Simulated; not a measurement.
## AsSi58H60 (central Si replaced) (charge 0, multiplicity 2)

Level of theory: PBE-D3(BJ)/def2-SVP run with an electronic-structure code.

The highest occupied spin orbital is -3.38 eV and the dipole moment is 0.02 D. The total energy comes out as -518362.37 eV.

```xyz
119

As    -0.0008     0.0015     0.0028
Si    -1.4218    -1.4234     1.4286
Si    -1.4265     1.4245    -1.4231
Si     1.4222    -1.4239    -1.4197
Si     1.4256     1.4245     1.4263
Si    -2.7428    -2.7420     0.0136
Si    -2.7456     0.0066    -2.7403
Si    -2.7405    -0.0054     2.7466
Si    -2.7439     2.7441    -0.0057
Si     0.0057    -2.7437    -2.7381
Si    -0.0056    -2.7421     2.7483
Si    -0.0093     2.7424    -2.7422
Si     0.0091     2.7449     2.7441
Si     2.7421    -2.7427    -0.0038
Si     2.7411    -0.0087    -2.7406
Si     2.7452     0.0090     2.7456
Si     2.7432     2.7428     0.0079
Si    -4.0795    -1.3585    -1.3527
Si    -4.0778     1.3593     1.3621
Si    -1.3597    -4.0789    -1.3524
Si    -1.3600    -1.3596    -4.0752
Si    -1.3556     1.3608     4.0817
Si    -1.3578     4.0796     1.3591
Si     1.3582    -4.0788     1.3626
Si     1.3608    -1.3561     4.0825
Si     1.3565     1.3568    -4.0769
Si     1.3572     4.0780    -1.3579
Si     4.0795    -1.3579     1.3603
Si     4.0785     1.3570    -1.3575
Si    -5.4380     0.0036     0.0022
Si     0.0008    -5.4381     0.0035
Si    -0.0015    -0.0023    -5.4352
Si     0.0012     0.0011     5.4412
Si     0.0016     5.4384     0.0017
Si     5.4383     0.0022     0.0036
Si    -4.1044    -4.1032     1.3850
Si    -4.1028    -1.3744     4.1098
Si    -4.1086     1.3765    -4.1018
Si    -4.1061     4.1060    -1.3762
Si    -1.3765    -4.1025     4.1116
Si    -1.3799     4.1032    -4.1050
Si     1.3756    -4.1070    -4.0995
Si     1.3801     4.1082     4.1043
Si     4.1040    -4.1053    -1.3737
Si     4.1023    -1.3802    -4.1024
Si     4.1076     1.3810     4.1059
Si     4.1061     4.1062     1.3763
Si    -5.4564    -2.8898     2.8993
Si    -5.4590     2.8969    -2.8935
Si    -2.8927    -5.4551     2.9008
Si    -2.8947    -2.8924     5.4625
Si    -2.8975     2.8916    -5.4554
Si    -2.8944     5.4567    -2.8934
Si     2.8947    -5.4583    -2.8908
Si     2.8922    -2.8982    -5.4535
Si     2.8955     2.8971     5.4575
Si     2.8976     5.4596     2.8938
Si     5.4559    -2.8943    -2.8901
Si     5.4587     2.8988     2.8954
H     -4.9461    -2.2364    -2.2276
H     -4.9433     2.2361     2.2391
H     -2.2370    -4.9452    -2.2283
H     -2.2365    -2.2370    -4.9407
H     -2.2321     2.2376     4.9478
H     -2.2337     4.9460     2.2362
H      2.2356    -4.9453     2.2382
H      2.2376    -2.2322     4.9491
H      2.2332     2.2328    -4.9436
H      2.2339     4.9432    -2.2355
H      4.9460    -2.2346     2.2366
H      4.9443     2.2331    -2.2350
H     -6.3235     0.8625    -0.8571
H     -6.3381    -0.8473     0.8545
H      0.8576    -6.3266    -0.8549
H     -0.8518    -6.3350     0.8572
H      0.8538    -0.8584    -6.3273
H     -0.8573     0.8519    -6.3287
H      0.8547     0.8549     6.3373
H     -0.8562    -0.8558     6.3305
H      0.8597     6.3276     0.8581
H     -0.8523     6.3346    -0.8515
H      6.3245     0.8620     0.8614
H      6.3375    -0.8500    -0.8481
H     -4.9805    -4.9797     0.5165
H     -4.9782    -0.5039     4.9849
H     -4.9857     0.5078    -4.9771
H     -4.9813     4.9832    -0.5075
H     -0.5076    -4.9784     4.9877
H     -0.5115     4.9784    -4.9824
H      0.5058    -4.9834    -4.9743
H      0.5113     4.9845     4.9802
H      4.9802    -4.9805    -0.5041
H      4.9778    -0.5110    -4.9787
H      4.9842     0.5132     4.9826
H      4.9818     4.9810     0.5058
H     -6.6625    -2.2560     2.2647
H     -5.9580    -3.8967     3.9086
H     -5.9518     3.9066    -3.9042
H     -6.6711     2.2693    -2.2642
H     -2.2605    -6.6627     2.2675
H     -3.9014    -5.9544     3.9096
H     -2.2656    -2.2627     6.6737
H     -3.9052    -3.9019     5.9567
H     -2.2664     2.2592    -6.6642
H     -3.9060     3.9011    -5.9537
H     -2.2603     6.6642    -2.2619
H     -3.9036     5.9562    -3.9015
H      3.9043    -5.9523    -3.9013
H      2.2665    -6.6697    -2.2606
H      3.9013    -3.9080    -5.9495
H      2.2613    -2.2681    -6.6634
H      3.9035     3.9061     5.9576
H      2.2625     2.2643     6.6649
H      3.9079     5.9550     3.9026
H      2.2673     6.6700     2.2640
H      6.6627    -2.2597    -2.2575
H      5.9565    -3.9031    -3.8980
H      5.9526     3.9096     3.9046
H      6.6704     2.2695     2.2670
```
Charge 0, spin multiplicity 2.
